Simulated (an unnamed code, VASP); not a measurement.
# InBPt2: VASP beside the unnamed code, part 2 of 2

Wanted: the spread between two codes on one cell, functional and k mesh. The cell is generated by rule, not measured, and may not be a known phase. Of the first pair: The cell is taken from a series of runs on this material, whose earlier steps may have relaxed, scaled, displaced or heated it; both programs get it as it stands.

VASP 6.6.1 and the unnamed code.

So far: Starting point; the unnamed code: relaxation of cell and atoms, LDA, pair 1; VASP: relaxation of cell and atoms, LDA, pair 1; Side by side.

## Step 5: unnamed code: relaxation of cell and atoms, LDA, pair 2

Level of this step: the unnamed code beside VASP: Kohn-Sham DFT, plane waves, LDA (unnamed code).

The relaxed volume is the usual yardstick between codes: in a stiff, nearly cubic crystal its relative difference is about their pressure difference at one cell divided by the bulk modulus. Its start cell is another than that of the pair before, and may be another structure of the material.

The two relaxations start from unlike cells of this crystal, so only their ends are compared.

input.yaml reads:

```yaml
crystal:
  lattice:
    - [3.6487, 0.0, 0.0]
    - [-1.82435, 3.15987, 0.0]
    - [0.0, 0.0, 4.4093]
  atoms:
    - { symbol: B, position: [0.3333333333, 0.6666666667, 0.25] }
    - { symbol: In, position: [0.6666666667, 0.3333333333, 0.75] }
    - { symbol: Pt, position: [0.0, 0.0, 0.0] }
    - { symbol: Pt, position: [0.0, 0.0, 0.5] }
kpoints:
  mp_grid: { grid: [6, 6, 4] }
hamiltonian:
  xc: lda
  pseudopotentials: { kind: nc }
scf:
  occupations: { method: gaussian, width: 0.1 }
output:
  forces: true
  stress: true
  eigenvalues: true
relax:
  adjacent_minimum: "off"
  f_tol: 0.05
  max_steps: 80
  cell: { stress_tol: 0.5 }
```

The run is started by

```console
$ dft run input.yaml --threads 8 --pin off --max-ram 14336MiB --backend cpu --events-out ev --progress --plain --runs-dir out
```

Numbers of over 12 decimals in the logs are rounded to 6 here.

The log of the run:

```text
[...]
Crystal: 4 atoms, lattice volume = 50.837 Å³
Basis set: ecut = 1142.878222 eV, 4459 PW (Γ)
Bands: 32, of which v1, the nominal top of the filled ones, is band 26 counted from 1 (25 counted from 0)
Symmetry: 12 space group operations
[...]
k-points: 21 of 144 (time reversal used)
[...]
cell:  # Å, volume = 57.2717 Å³
    - [3.104416, 0, 0]
    - [-1.552208, 2.688503, 2.380163978569956e-17]
    - [0, 3.3212955577326824e-17, 6.861981]
  atoms:
    - { symbol: B, position: [0.333333, 0.666667, 0.250000] }
    - { symbol: In, position: [0.666667, 0.333333, 0.750000] }
    - { symbol: Pt, position: [7.945516889197648e-19, 1.5891033778395293e-18, 0.061545] }
    - { symbol: Pt, position: [-7.945516889197613e-19, -1.589103377839524e-18, 0.438455] }
[key lines of the parts left out:]
SCF converged after 4 iterations
Free energy (F): -8996.576441 eV
Fermi energy:    18.468923 eV
P = ⅓ Tr σ = 0.2818 GPa (2.818 kbar)
```

Wall time 24 s (8 threads of Intel Xeon Platinum 8488C (Sapphire Rapids), shared host); peak memory 0.74 GiB.

## Step 6: VASP: relaxation of cell and atoms, LDA, pair 2

Its own start cell and the same functional (in two slightly different forms), mesh and smearing now go to VASP, with its own data sets.

INCAR reads:

```
SYSTEM = InBPt2
PREC = Accurate
ENCUT = 500
EDIFF = 1E-07
NELM = 120
ISMEAR = 0
SIGMA = 0.1
LREAL = .FALSE.
ALGO = Normal
GGA = CA
NBANDS = 24
LASPH = .TRUE.
LORBIT = 11
LWAVE = .FALSE.
LCHARG = .FALSE.
ISIF = 3
IBRION = 2
NSW = 80
EDIFFG = -0.005
GGA_COMPAT = .FALSE.
NELMIN = 4
KPAR = 2
```

POSCAR reads:

```
InBPt2
1.0
    3.1247894334      0.0000000000      0.0000000000
   -1.5623947167      2.7061466691      0.0000000000
    0.0000000000      0.0000000000      6.7998162219
B In Pt
1 1 2
Direct
    0.3333333861      0.6666667722      0.2500000000
    0.6666666139      0.3333332278      0.7500000000
    0.0000000000      0.0000000000      0.0606355686
    0.0000000000      0.0000000000      0.4393644314
```

KPOINTS reads:

```
Automatic mesh
0
Gamma
6 6 4
0 0 0
```

The projector-augmented-wave data sets are B, In_d and Pt (LDA family, release 64).

The run is started by

```console
$ mpirun -np 2 vasp_std
```

The log of the run:

```text
[... set-up lines as in an earlier step ...]
 entering main loop
       N       E                     dE             d eps       ncg     rms          rms(c)
DAV:   1     0.290214091540E+03    0.29021E+03   -0.16978E+04  1008   0.179E+03
DAV:   2    -0.764955502398E+01   -0.29786E+03   -0.28356E+03  1104   0.443E+02
DAV:   3    -0.281302815745E+02   -0.20481E+02   -0.19837E+02  1192   0.110E+02
DAV:   4    -0.286281991251E+02   -0.49792E+00   -0.49731E+00  1176   0.168E+01
[...]
DAV:  12    -0.266833025508E+02    0.29218E-05   -0.14033E-05  1416   0.559E-02    0.548E-03
DAV:  13    -0.266833024724E+02    0.78360E-07   -0.16484E-06  1184   0.793E-03    0.431E-03
DAV:  14    -0.266833024628E+02    0.95974E-08   -0.18801E-07  1008   0.359E-03
   1 F= -.26683302E+02 E0= -.26680075E+02  d E =-.266833E+02
[... from here on, the cycles between the ionic steps are left out ...]
   2 F= -.26683290E+02 E0= -.26678784E+02  d E =0.125845E-04
   3 F= -.26685911E+02 E0= -.26682173E+02  d E =-.260856E-02
   4 F= -.26688635E+02 E0= -.26683983E+02  d E =-.272377E-02
   5 F= -.26688986E+02 E0= -.26683849E+02  d E =-.307536E-02
   6 F= -.26688995E+02 E0= -.26683769E+02  d E =-.308381E-02
   7 F= -.26688994E+02 E0= -.26683735E+02  d E =-.308272E-02
   8 F= -.26688949E+02 E0= -.26683368E+02  d E =0.449900E-04
   9 F= -.26689017E+02 E0= -.26683639E+02  d E =-.232034E-04
[...]
reached required accuracy - stopping structural energy minimisation
```

From OUTCAR (step 6):

```text
  Total       -0.0037219     -0.0037219     -0.0036257      0.0000000      0.0000000      0.0000000
  in kB       -0.1035874     -0.1035873     -0.1009078      0.0000000      0.0000000      0.0000000
  external PRESSURE =      -0.1026942 kB  Pullay stress =       0.0000000 kB

 POSITION                                       TOTAL-FORCE (eV/Angst)
 -----------------------------------------------------------------------------------
     -0.00000      1.79330      1.72249        -0.000000     -0.000000      0.000000
      1.55304      0.89665      5.16748         0.000000      0.000000      0.000000
     -0.00000     -0.00000      0.42637         0.000000     -0.000000     -0.004737
     -1.55304      2.68995      3.01861        -0.000000     -0.000000      0.004737
 -----------------------------------------------------------------------------------
    total drift:                               -0.000000      0.000103     -0.000001

  FREE ENERGIE OF THE ION-ELECTRON SYSTEM (eV)
  ---------------------------------------------------
  free  energy   TOTEN  =       -26.6890169372 eV

  energy  without entropy=      -26.6782616964  energy(sigma->0) =      -26.68363932

[... 1 part as in an earlier step ...]

[... 3 further parts left out ...]
[key lines of the parts left out:]
E-fermi :  10.3439
```

## Step 7: Differences

What differs besides the data sets and the points named for the pairs above, as far as they apply: the data sets hold 52 valence electrons in the unnamed code (on norm-conserving files, of PseudoDojo where its log says so) and 36 in VASP. Total energies have different zeros and are not compared.

Both answers:

| quantity | unnamed code | VASP | difference |
| --- | --- | --- | --- |
| volume (Å³) | 57.27 | 57.57 | -0.51 % |
| edge a after relaxation, in the typed setting (Å) | 3.104 | 3.106 | -0.05 % |
| edge c after relaxation, in the typed setting (Å) | 6.862 | 6.890 | -0.41 % |

## Step 8: unnamed code: relaxation of cell and atoms, LDA, pair 3

The relaxed volume is the usual yardstick between codes: in a stiff, nearly cubic crystal its relative difference is about their pressure difference at one cell divided by the bulk modulus. Its start cell is another than that of the pair before, and may be another structure of the material.

The cell is taken from a series of runs on this material, whose earlier steps may have relaxed, scaled, displaced or heated it; both programs get it as it stands.

input.yaml, the sections that differ from step 5:

```yaml
crystal:
  lattice:
    - [3.1044155559, 0.0, 0.0]
    - [-1.552207778, 2.6885027353, 0.0]
    - [0.0, 0.0, 6.8619808837]
  atoms:
    - { symbol: B, position: [0.3333333333, 0.6666666667, 0.25] }
    - { symbol: In, position: [0.6666666667, 0.3333333333, 0.75] }
    - { symbol: Pt, position: [0.0, 0.0, 0.0615449644] }
    - { symbol: Pt, position: [0.0, 0.0, 0.4384550356] }
kpoints:
  mp_grid: { grid: [15, 15, 6] }
relax:
  adjacent_minimum: "off"
  f_tol: 0.005
  max_steps: 80
  cell: { stress_tol: 0.05 }
# hamiltonian, scf, output: as in step 5
```

The run is started by

```console
$ dft run input.yaml --threads 8 --pin off --max-ram 14336MiB --backend cpu --events-out ev --progress --plain --runs-dir out
```

The log of the run:

```text
[...]
Crystal: 4 atoms, lattice volume = 57.272 Å³
Basis set: ecut = 1142.878222 eV, 5047 PW (Γ)
Bands: 32, of which v1, the nominal top of the filled ones, is band 26 counted from 1 (25 counted from 0)
Symmetry: 12 space group operations
[...]
k-points: 108 of 1350 (time reversal used)
[...]
--- Relaxed structure (5 steps of the walk, 5 accepted, 1 SCFs on fresh bases) ---
[...]
cell:  # Å, volume = 56.9342 Å³
    - [3.066463, 2.851458688611123e-11, 0]
    - [-1.533231, 2.655635, -3.304512154945445e-19]
    - [0, -8.4342481558705e-19, 6.991453]
  atoms:
    - { symbol: B, position: [0.333333, 0.666667, 0.250000] }
    - { symbol: In, position: [0.666667, 0.333333, 0.750000] }
    - { symbol: Pt, position: [0, 0, 0.062439] }
    - { symbol: Pt, position: [0, 0, 0.437561] }
[key lines of the parts left out:]
SCF converged after 5 iterations
Free energy (F): -8996.645880 eV
Fermi energy:    18.719931 eV
P = ⅓ Tr σ = 0.0032 GPa (0.032 kbar)
```

It took 31 s on 8 threads of Intel Xeon Platinum 8488C (Sapphire Rapids), shared host; peak memory 1.1 GiB.

## Step 9: VASP: relaxation of cell and atoms, LDA, pair 3

The same cell, functional (in two slightly different forms), mesh and smearing now go to VASP, with its own data sets.

INCAR is that of step 6.

POSCAR reads:

```
InBPt2
1.0
    3.1044160000      0.0000000000      0.0000000000
   -1.5522080000      2.6885030000      0.0000000000
    0.0000000000      0.0000000000      6.8619810000
B In Pt
1 1 2
Direct
    0.3333332713      0.6666665427      0.2499999636
    0.6666667287      0.3333334573      0.7500000364
    0.0000000000      0.0000000000      0.0615449096
    0.0000000000      0.0000000000      0.4384550176
```

KPOINTS reads:

```
Automatic mesh
0
Gamma
15 15 6
0 0 0
```

The run is started by

```console
$ mpirun -np 2 vasp_std
```

The log of the run:

```text
[... set-up lines as in an earlier step ...]
 entering main loop
       N       E                     dE             d eps       ncg     rms          rms(c)
DAV:   1     0.283466367509E+03    0.28347E+03   -0.16961E+04  5208   0.180E+03
DAV:   2    -0.738190515479E+01   -0.29085E+03   -0.27642E+03  5720   0.435E+02
DAV:   3    -0.282055995377E+02   -0.20824E+02   -0.20346E+02  6088   0.111E+02
DAV:   4    -0.287172205935E+02   -0.51162E+00   -0.51050E+00  6144   0.171E+01
[...]
DAV:  12    -0.267381909660E+02    0.28199E-05   -0.11012E-05  7280   0.474E-02    0.400E-03
DAV:  13    -0.267381909122E+02    0.53814E-07   -0.12192E-06  6176   0.672E-03    0.379E-03
DAV:  14    -0.267381909103E+02    0.19254E-08   -0.64912E-08  4032   0.239E-03
   1 F= -.26738191E+02 E0= -.26734832E+02  d E =-.267382E+02
[... from here on, the cycles between the ionic steps are left out ...]
   2 F= -.26745903E+02 E0= -.26741875E+02  d E =-.771241E-02
   3 F= -.26750285E+02 E0= -.26746474E+02  d E =-.120943E-01
   4 F= -.26757719E+02 E0= -.26753637E+02  d E =-.743424E-02
   5 F= -.26758285E+02 E0= -.26754277E+02  d E =-.799999E-02
   6 F= -.26759215E+02 E0= -.26755177E+02  d E =-.930124E-03
   7 F= -.26759216E+02 E0= -.26755178E+02  d E =-.930606E-03
[...]
reached required accuracy - stopping structural energy minimisation
```

From OUTCAR (step 9):

```text
  Total        0.0087592      0.0087592      0.0178395      0.0000000     -0.0000000      0.0000000
  in kB        0.2455242      0.2455242      0.5000487      0.0000000     -0.0000000      0.0000000
  external PRESSURE =       0.3303657 kB  Pullay stress =       0.0000000 kB

 POSITION                                       TOTAL-FORCE (eV/Angst)
 -----------------------------------------------------------------------------------
     -0.00000      1.77215      1.75133        -0.000000     -0.000000     -0.000000
      1.53473      0.88608      5.25399         0.000000      0.000000     -0.000000
     -0.00000      0.00000      0.43775         0.000000     -0.000000     -0.003349
     -0.00000      0.00000      3.06491        -0.000000      0.000000      0.003349
 -----------------------------------------------------------------------------------
    total drift:                               -0.000000     -0.000094     -0.000161

  FREE ENERGIE OF THE ION-ELECTRON SYSTEM (eV)
  ---------------------------------------------------
  free  energy   TOTEN  =       -26.7592158154 eV

  energy  without entropy=      -26.7511406798  energy(sigma->0) =      -26.75517825

[... 2 parts as in an earlier step ...]

[... 2 further parts left out ...]
[key lines of the parts left out:]
E-fermi :  10.5640
```

## Step 10: Comparison

What differs besides the data sets and the points named for the pairs above, as far as they apply: the data sets hold 52 valence electrons in the unnamed code (on norm-conserving files, of PseudoDojo where its log says so) and 36 in VASP. Total energies have different zeros and are not compared.

Both answers:

| quantity | unnamed code | VASP | difference |
| --- | --- | --- | --- |
| volume (Å³) | 56.93 | 57.16 | -0.39 % |
| edge a after relaxation, in the typed setting (Å) | 3.067 | 3.070 | -0.10 % |
| edge c after relaxation, in the typed setting (Å) | 6.992 | 7.005 | -0.20 % |

## Step 11: What came out

```
difference in volume (relaxation of cell and atoms, LDA, pair 1) : -0.42 %
difference in volume (relaxation of cell and atoms, LDA, pair 2) : -0.51 %
difference in volume (relaxation of cell and atoms, LDA, pair 3) : -0.39 %
```

**Reading.** The difference in volume is -0.51 % (relaxation of cell and atoms, LDA, pair 2), within the 1.2 % picked in this series as the mark of a large difference, as far as the stopping tolerances let one tell. The data sets hold unlike numbers of valence electrons (52 in the unnamed code and 36 in VASP), so part of the differences may come from the potentials. Such differences can come from data sets, numerical settings and the points named under the comparisons, not from the functional's error against experiment.

[Lines on the potential files, build, host, timing and source positions are cut from VASP's logs without a mark.]

[Logs are printed without paths, hosts, clocks, repeated set-up lines and the standing remarks that a program may print on its own settings, such as how far it seeks lower states.]

[Hosts, paths, dates, database ids (printed as entryN), source tags and the programs' standing remarks are cut or masked in the printed files.]

[VASP runs that did not converge can be left out without a line of their own.]
